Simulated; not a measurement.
Some atoms of an NVE trajectory of composition LaCl3, cell La16Cl48, brought to this temperature after a much hotter stage [in the run: it was liquid; mean temperature 1293 K (target 1220 K); density 2.90 g/cm³]; time step 2.0 fs, velocity Verlet. Method: r2SCAN (plane waves, PAW). On the run's last frame a denser k-mesh moved the forces by 0.003 eV/Å rms, the static pressure by 0.00 GPa and the free energy by 0 meV/atom, which is about how far such values are converged.

| atom | mass (u) | x y z (Å) | v (Å/fs) | F (eV/Å) |
|---|---|---|---|---|
| Cl19 | 35.450 | 11.77713 9.23899 0.30959 | 0.002038 -0.008489 0.000829 | -0.0797 0.1019 0.8000 |
| Cl21 | 35.450 | -1.66130 -0.01506 3.40143 | 0.003658 -0.003465 0.002565 | 0.4416 0.1317 0.3546 |
| Cl24 | 35.450 | 10.95149 9.68080 3.34400 | 0.002798 0.007979 0.006018 | 0.1239 -0.2042 0.3531 |
| Cl37 | 35.450 | -2.18551 8.68326 6.92764 | -0.001886 0.000289 0.011496 | -0.4470 -0.2854 -1.4548 |
| Cl39 | 35.450 | 13.08986 5.16736 6.47298 | -0.000731 -0.003307 -0.002243 | -0.3265 0.9113 0.1022 |
| Cl55 | 35.450 | 0.25772 7.91392 8.73141 | 0.006180 -0.002692 0.003536 | 0.2893 -0.0859 0.5895 |

Q: Give their positions one step later.

A: x' = x + vΔt + FΔt²/(2m), with 1 eV/(Å·u) = 0.0096485 Å/fs².
```csv
atom,x' y' z' (Å)
Cl19,11.78116 9.22207 0.31168
Cl21,-1.65375 -0.02192 3.40675
Cl24,10.95715 9.69665 3.35623
Cl37,-2.18953 8.68368 6.94984
Cl39,13.08822 5.16124 6.46855
Cl55,0.27024 7.90849 8.73880
```
